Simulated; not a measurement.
**By hand: formation energy of Hf2O3 (P-4m2) from the elements**

This concerns the formation energy of Hf2O3 (P-4m2) from the elements. Reaction: 2 Hf (hcp) + 3/2 O2 (gas) → Hf2O3 (P-4m2). A negative value means that the right-hand side lies lower. The value is per atom of the solid.

Hf2O3 (P-4m2), 5 atoms in the cell; this is a cell whose start was taken from, or built on, an entry of a structure database, and that this text hasn't matched to a measured one; metallic (partly filled levels) with PBE. Conventional cell: a = 3.5693 Å, b = 3.5693 Å, c = 5.0501 Å, α = 90.00°, β = 90.00°, γ = 90.00°.

Setting: static, neutral cells (PAW) whose structures rest at the PBE level. The program runs with its default PAW set. Other levels take these structures, unless marked own geometry. The lattices are those relaxed with PBE, so at other levels the solids can be strained, which adds to the spread. A dispersion term (D3(BJ), or D4 for r2SCAN) was computed beside these levels and is taken off wherever the name lacks it. The PAW files were made for PBE and serve at the other functionals too. Space groups of crystals are read within 0.01 Å. Spin-orbit coupling is left out.

Total energies of the cells in eV, at zero smearing width. They compare only within one column; the weights balance every element.

```csv
cell,atoms,weight,r2SCAN,r2SCAN (own geometry)
Hf2O3 (P-4m2),5,+1,-33179.81567,-33179.83692
Hf (hcp),2,−1,-31466.12119,-31466.12263
O2 (gas),2,−3/2,-1131.96020,-1131.96621
```

r2SCAN: (-33179.81567) − (-31466.12119) − 3/2 × (-1131.96020) = -15.754 eV; dividing by 5 atoms gives -3.15 eV/atom.

r2SCAN (own geometry): (-33179.83692) − (-31466.12263) − 3/2 × (-1131.96621) = -15.765 eV; dividing by 5 atoms gives -3.15 eV/atom.

What follows from the r2SCAN value: A formula unit of Hf2O3 has 5 atoms, so it forms with -3.1508 × 5 = -15.754 eV, or -1520.0 kJ/mol at 96.485 kJ/mol per eV.
